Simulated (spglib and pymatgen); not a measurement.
**NdTl(WO$_{4}$)$_{2}$: a form to analyse**

```cif
data_Nd4O32Tl4W8
_chemical_formula_sum 'Nd4 Tl4 W8 O32'
_space_group_name_H-M_alt 'C2/c'
_space_group_IT_number 15
_space_group_name_Hall '-C 2yc'
_cell_length_a 11.02149
_cell_length_b 10.89995
_cell_length_c 7.55316
_cell_angle_alpha 90.000
_cell_angle_beta 129.874
_cell_angle_gamma 90.000
loop_
_atom_site_label
_atom_site_type_symbol
_atom_site_symmetry_multiplicity
_atom_site_Wyckoff_symbol
_atom_site_fract_x
_atom_site_fract_y
_atom_site_fract_z
_atom_site_occupancy
Nd1 Nd 4 e 0.00000 0.22454 0.25000 1
Tl1 Tl 4 e 0.00000 0.20421 0.75000 1
W1 W 8 f 0.19252 0.49502 0.22129 1
O1 O 8 f 0.31427 0.06550 0.05857 1
O2 O 8 f 0.27285 0.34391 0.36811 1
O3 O 8 f 0.02260 0.39329 0.47242 1
O4 O 8 f 0.13354 0.08046 0.18943 1
```

### Question
Treat the ions as point charges Nd +3, Tl +1, W +6, O -2: what are the Madelung potentials and the lattice sum per formula unit?

### Answer
Ewald energy -612.00 eV per NdTl(WO4)2 (-59049 kJ/mol). Potentials: Nd (4e) -31.71 V, Tl (4e) -12.73 V, W (8f) -58.53 V, O (8f at 0.314, 0.066, 0.059) 28.06 V, O (8f at 0.273, 0.344, 0.368) 23.43 V, O (8f at 0.023, 0.393, 0.472) 28.41 V, O (8f at 0.134, 0.080, 0.189) 23.54 V (zero of potential: the cell average). This is the point-charge term alone, without repulsion, polarisation or covalency.

Coordinates from mp-1209958 of the Materials Project (computed, not measured). Analysis: spglib and pymatgen, 0.01 Å.
